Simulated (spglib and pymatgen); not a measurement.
The cell below is in an arbitrary setting: basis, origin, orientation and order of atoms are not standard.

```yaml
crystal:
  lattice:
    - [9.29916, -0.39242, 3.92530]
    - [14.20667, 1.85679, 2.26417]
    - [4.16138, 1.87615, 3.32639]
  atoms:
    - { symbol: Cd, position: [0.82388, 0.69278, 0.27132] }
    - { symbol: F, position: [0.10321, 0.97207, 0.60704] }
    - { symbol: F, position: [0.20883, 0.58712, 0.55066] }
    - { symbol: F, position: [0.43893, 0.79844, 0.99199] }
    - { symbol: F, position: [0.48816, 0.13416, 0.88637] }
    - { symbol: F, position: [0.15959, 0.25141, 0.65627] }
    - { symbol: F, position: [0.54454, 0.41349, 0.93561] }
    - { symbol: Pd, position: [0.82388, 0.19278, 0.27132] }
```

Question: Reduce this cell to its standard setting and name the space group.

Answer: Trigonal, point group -3, Pearson symbol hR8; the primitive cell holds 8 atoms. Sites, in one of the equivalent choices of origin:

Space group R-3, hexagonal axes (No. 148); a = b = 5.057 Å, c = 14.505 Å, α = β = 90.00°, γ = 120.00°

```tsv
atom	site	symmetry	x	y	z
Cd	3b	-3.	0.0000	0.0000	0.5000
Pd	3a	-3.	0.0000	0.0000	0.0000
F	18f	1	0.3169	0.0188	0.0774
```

The structure is the DFT-relaxed one (GGA, GGA+U or r2SCAN) of Materials Project entry mp-13984. (spglib and pymatgen; tolerance 0.01 Å.)
